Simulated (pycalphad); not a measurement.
Phase fractions of Al-1.44Zr (at.%)

Computed with pycalphad from the COST 507 light-alloy database (1999), at 1 atm. These are 1990s assessments: newer ones move some temperatures and phases. Amounts are mole fractions of atoms. Diffusion is slow at the low end, where real alloys seldom reach equilibrium.

```
T (K)  LIQUID  AL3ZR  FCC_A1
-----  ------  -----  ------
1400    1.000      -       -
1350    0.986  0.014       -
1300    0.974  0.026       -
1250    0.964  0.036       -
1200    0.957  0.043       -
1150    0.952  0.048       -
1100    0.949  0.051       -
1050    0.946  0.054       -
1000    0.945  0.055       -
950     0.944  0.056       -
900         -  0.055   0.945
850         -  0.056   0.944
800         -  0.057   0.943
750         -  0.057   0.943
700         -  0.057   0.943
650         -  0.057   0.943
600         -  0.058   0.942
550         -  0.058   0.942
500         -  0.058   0.942
```

Database names, with the compositions (at.%) that they take in these runs: AL3ZR: Al 75 Zr 25. FCC_A1 is fcc.
